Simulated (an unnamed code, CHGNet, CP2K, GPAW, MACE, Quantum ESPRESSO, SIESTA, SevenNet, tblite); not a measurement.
# SIESTA on Ge(100) slab, H on the bottom face, dimerised (64 atoms): settings against a plane-wave reference, part 2 of 2

Wanted: SIESTA inputs and outputs for Ge(100) slab, H on the bottom face, dimerised (64 atoms), checked against a plane-wave reference.

Program: SIESTA 5.4.2; the method stands at each step. Banners, paths, timers and routine set-up lines are dropped from the logs unmarked, and long logs keep their key lines alone; longer cuts are marked. The potentials were converted by us to PSML.

So far. Step 3 (PBE, SZ, shift 0.01 Ry, mesh 300 Ry): Against the first run (19 %), the force difference from the reference is 108 %, with 448 basis functions against 944: the smaller basis costs accuracy. Step 4 (PBE, DZ, shift 0.01 Ry, mesh 300 Ry): Against the first run (19 %), the force difference from the reference is 21 %, with 656 basis functions against 944: the smaller basis costs accuracy.

**5. PBE, TZP, shift 0.01 Ry, mesh 300 Ry**

Method: Kohn-Sham DFT, PBE, PseudoDojo 0.4.1 norm-conserving pseudopotentials (converted to PSML), numerical atomic orbitals (TZP), diagonalisation.

input.fdf reads:

```
SystemLabel cell
NumberOfAtoms 64
NumberOfSpecies 2
%block ChemicalSpeciesLabel
  1 32 Ge
  2 1 H
%endblock ChemicalSpeciesLabel
LatticeConstant 1.0 Ang
%block LatticeVectors
  16.00324 0.00000 0.00000
  0.00000 8.00162 0.00000
  0.00000 0.00000 17.95585
%endblock LatticeVectors
PAO.BasisSize TZP
PAO.EnergyShift 0.01 Ry
XC.Functional GGA
XC.Authors PBE
MeshCutoff 300 Ry
%block kgrid_Monkhorst_Pack
  1 0 0 0.0
  0 1 0 0.0
  0 0 1 0.0
%endblock kgrid_Monkhorst_Pack
SolutionMethod diagon
OccupationFunction FD
ElectronicTemperature 580 K
SCF.Mixer.Method Pulay
SCF.Mixer.Weight 0.05
SCF.Mixer.History 8
SCF.Mix Hamiltonian
MaxSCFIterations 300
SCF.DM.Tolerance 1e-04
SCF.H.Tolerance 1.0e-3 eV
WriteForces T
Write.HirshfeldPop T
Write.VoronoiPop T
Write.DM F
Write.H F
XML.Write F
AtomicCoordinatesFormat Fractional
%block AtomicCoordinatesAndAtomicSpecies
[... 64 atom lines left out: the same atoms as in the first run ...]
%endblock AtomicCoordinatesAndAtomicSpecies
```

Started as:

```
$ OMP_NUM_THREADS=1 siesta < input.fdf > output.txt
```

The log of the run:

```text
Version         : 5.4.2
reinit: System Name:
reinit: System Label: cell
initatom: Reading input for the pseudopotentials and atomic orbitals ----------
Species number:   1 Atomic number:   32 Label: Ge
Species number:   2 Atomic number:    1 Label: H
Ground state valence configuration (from tables):   4s02  4p02  4d00  4f00
Ground state valence configuration (from tables):   1s01  2p00  3d00  4f00
---- Processing specs for species: Ge
GGA--PBE XC_GGA_X_PBE--XC_GGA_C_PBE pb
Semicore shell(s) with 10 electrons included in the valence for Ge
[... lines left out ...]
        iscf     Eharris(eV)        E_KS(eV)     FreeEng(eV)     dDmax    Ef(eV) dHmax(eV)
[... lines left out ...]
SCF Convergence by DM+H criterion
[... lines left out ...]
SCF cycle converged after 20 iterations
[... lines left out ...]
   Max    3.370910
[... lines left out ...]
   Max    3.370910    constrained
Stress tensor Voigt[x,y,z,yz,xz,xy] (kbar):      -35.14      -56.23      -16.77       -1.25        0.81       -2.67
[... lines left out ...]
siesta: FreeEng =   -116839.824654
[... lines left out ...]
siesta:         Fermi =      -4.250118
siesta: Stress tensor (static) (eV/Ang**3):
siesta:    -0.021935   -0.001667    0.000504
siesta:    -0.001667   -0.035097   -0.000779
siesta:     0.000504   -0.000779   -0.010465
siesta: Cell volume =       2299.279726 Ang**3
siesta: Pressure (static):
siesta:                Solid            Molecule  Units
siesta:           0.00024505          0.00015155  Ry/Bohr**3
siesta:           0.02249905          0.01391432  eV/Ang**3
siesta:          36.04745745         22.29320388  kBar
    Orbital volume contribution        =          53.079838 eV
    (Free)E + p_basis*V_orbitals       =     -116786.744816 eV
    (Free)Eharris+ p_basis*V_orbitals  =     -116786.744818 eV
siesta: Electric dipole (a.u.)  =    0.000000   -0.000000   -0.529792
siesta: Electric dipole (Debye) =    0.000000   -0.000000   -1.346597
Hirshfeld Atomic Populations:
Atom #   charge [q] valence [e]  Species
     1     0.126664   13.873336  Ge
     2    -0.000100   14.000100  Ge
     3    -0.015779   14.015779  Ge
[...]
49    -0.069680    1.069680  H
    50    -0.067012    1.067012  H
    51    -0.072010    1.072010  H
[...]
--------------------
 Total     0.000053
Voronoi Atomic Populations:
Atom #   charge [q] valence [e]  Species
[...]
47    -0.019402   14.019402  Ge
    48    -0.005692   14.005692  Ge
[...]
63    -0.077306    1.077306  H
    64    -0.067874    1.067874  H
--------------------
 Total     0.000054
```

Compared with the plane-wave run:

| Quantity | Value |
| --- | --- |
| r.m.s. force component | 0.6713 eV/Å |
| r.m.s. difference of force components | 107 meV/Å |
| longest difference of force vectors | 438.9 meV/Å |
| force difference over r.m.s. force | 17.49 % |
| slope of forces against the reference's | 1.087 |
| correlation of force components | 0.9904 |

Against the first run (19 %), the force difference from the reference is 17 %, with 1152 basis functions against 944.

**6. All runs compared**

Differences are against the plane-wave reference, forces as r.m.s. over components; share is that over the reference's r.m.s. force, slope the least-squares factor from reference forces to these. Total energies of different programs have different zeros and aren't compared.

```tsv
run	Δ force, r.m.s. (meV/Å)	share (%)	slope	cores
reference	-	-	-	4
SIESTA PBE, DZP, shift 0.01 Ry, mesh 300 Ry	117	19.1	1.084	1
SIESTA PBE, SZ, shift 0.01 Ry, mesh 300 Ry (coarse)	659	108	1.510	1
SIESTA PBE, DZ, shift 0.01 Ry, mesh 300 Ry (coarse)	130	21.3	1.118	1
SIESTA PBE, TZP, shift 0.01 Ry, mesh 300 Ry	107	17.5	1.087	1
```

Rows marked coarse were listed beforehand as settings not expected to be converged; some can still land near the reference.

Further runs of this program without a result: SIESTA PBE, DZP, shift 0.002 Ry, mesh 300 Ry (cut off at its time limit).

**7. What came out**

```
nearest in forces : SIESTA PBE, TZP, shift 0.01 Ry, mesh 300 Ry, 17 %
```

The PBE runs in local orbitals, coarse settings apart, differ by 17 % (SIESTA PBE, TZP, shift 0.01 Ry, mesh 300 Ry) to 19 % (SIESTA PBE, DZP, shift 0.01 Ry, mesh 300 Ry); basis, grid and potentials can all enter. Runs with settings chosen to be coarse differ by 21 % (SIESTA PBE, DZ, shift 0.01 Ry, mesh 300 Ry) to 108 % (SIESTA PBE, SZ, shift 0.01 Ry, mesh 300 Ry), their programs' other errors included. Of the electronic-structure runs, SIESTA PBE, TZP, shift 0.01 Ry, mesh 300 Ry comes nearest, at 17 %. SIESTA PBE, DZ, shift 0.01 Ry, mesh 300 Ry stiffens the forces by a factor of 1.12 while following their directions (correlation 0.988). The runs have no spin polarisation, so any moments at edges, vacancies or dangling bonds can't form. The electronic-structure runs sample only Γ, in a cell whose shortest periodic width is 8 Å, which is coarse for a cell with partly filled levels.

[Also dropped from logs without a mark: logging warnings of Python, and SIESTA's first energy breakdown and zero terms.]

[Logs are printed without paths, hosts, clocks, repeated set-up lines and the standing remarks that a program may print on its own settings, such as how far it seeks lower states.]

[Hosts, paths, dates, database ids (printed as entryN), source tags and the programs' standing remarks are cut or masked in the printed files.]

[This study's Quantum ESPRESSO runs used version 7.5.]
